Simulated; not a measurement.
A self-consistent single point of Re (P-3m1, 2 atoms in the cell) with the unnamed code.

Method: PBE (plane waves, PAW; the unnamed code).

```xyz
2
Lattice="1.3731 -2.3783 0.0000 1.3731 2.3783 0.0000 0.0000 0.0000 4.4377" Properties=species:S:1:pos:R:3 pbc="T T T"
Re     1.3731     0.7928     1.1594
Re     1.3731    -0.7928     3.3283
```

Reference input (self-consistent single point, DFT, PBE, plane waves, default PAW files): basis.ecutwfc = 420 eV; kpoints.mp_grid.grid = 14 14 8; hamiltonian.xc = pbe; hamiltonian.pseudopotentials = {kind: paw} (the program's default PAW files); scf.occupations.method = gaussian; scf.occupations.width = 0.1 eV. This run's input differs from it in these lines:

Input for the unnamed code:
```diff
@@ -11,3 +11,3 @@
 kpoints:
-  mp_grid: { grid: [14, 14, 8] }
+  mp_grid: { grid: [33, 33, 18] }
 hamiltonian:
@@ -16,3 +16,3 @@
 scf:
-  occupations: { method: gaussian, width: 0.1 }
+  occupations: { method: gaussian, width: 0.02 }
 output:
```

Output, abridged:

```
SCF iter   1: F=—  HF=-21736.112603 eV  |F-HF|=—  |Δ(HF+E_count)|=         —  Δρ=8.75e-3  dr2=9.88e-3  ethr=1.77e-3  ⟨swp⟩=6.0  Hψ=157769  notcnv=0
all-band conjugate gradients solve this SCF's bands
preconditioner: auto → none
SCF iter   2: F=—  HF=-21736.114397 eV  |F-HF|=—  |Δ(HF+E_count)|=   1.79e-3  Δρ=5.21e-3  dr2=3.76e-3  ethr=3.29e-5  ⟨swp⟩=2.0  Hψ=57362  notcnv=0  defer=204
SCF iter   3: F=—  HF=-21736.115123 eV  |F-HF|=—  |Δ(HF+E_count)|=   7.25e-4  Δρ=2.97e-4  dr2=1.89e-5  ethr=1.25e-5  ⟨swp⟩=2.0  Hψ=53725  notcnv=0  defer=204
SCF iter   4: F=—  HF=-21736.115116 eV  |F-HF|=—  |Δ(HF+E_count)|=   6.14e-6  Δρ=1.78e-4  dr2=3.44e-5  ethr=6.30e-8  ⟨swp⟩=2.0  Hψ=57653  notcnv=0  defer=204
SCF iter   5: F=—  HF=-21736.115108 eV  |F-HF|=—  |Δ(HF+E_count)|=   8.46e-6  Δρ=3.96e-5  dr2=9.36e-7  ethr=6.30e-8  ⟨swp⟩=2.0  Hψ=49514  notcnv=0  defer=204
SCF iter   6: F=-21736.115108 eV  HF=-21736.115108 eV  |F-HF|=2.12e-9  |Δ(HF+E_count)|=   2.36e-7  Δρ=7.25e-6  dr2=8.08e-9  ethr=3.33e-10  ⟨swp⟩=6.1  Hψ=151729  notcnv=0
SCF 1 converged in 6 iterations: F = -21736.115108 eV  dr2 = 8.08e-9
Free energy (F): -21736.115108 eV
Internal energy: -21736.114785 eV  (E = F + TS)
E sigma→0 (E₀):  -21736.114946 eV
Entropy (-TS):   -0.000323 eV (-0.161 meV/atom)
Fermi energy:    24.400373 eV
--- Forces (eV/Å), atoms counted from 1 ---
  atom   1  Re    -0.00000000     0.00000000    -0.23330698
  atom   2  Re     0.00000000    -0.00000000     0.23330698
--- Stress (GPa, compression-positive) ---
       12.399098       0.000000       0.000000
        0.000000      12.399098       0.000000
        0.000000       0.000000      12.783772
  P = ⅓ Tr σ = 12.5273 GPa (125.273 kbar)
  The stress holds the Pulay correction. Without it, at fixed plane waves, as pw.x and ABINIT print it: P = 12.3508 GPa
```

The run converged in 6 iterations. Against the reference run the free energy rises by 2.6 meV/atom, the pressure goes from 12.72 to 12.53 GPa and the largest force goes from 0.264 to 0.233 eV/Å.

The starting cell has typed, rounded lattice constants, without a prior relaxation at this level. Its lattice was rescaled by up to half a per cent. One atom was moved a little off its site on purpose. Spin polarisation is off. With a pressure of about 13 GPa the cell is away from its equilibrium volume at this level. The unnamed code's pressure includes its estimate of the finite-basis (Pulay) stress.

Cost on one core of a shared machine: roughly 40 s.
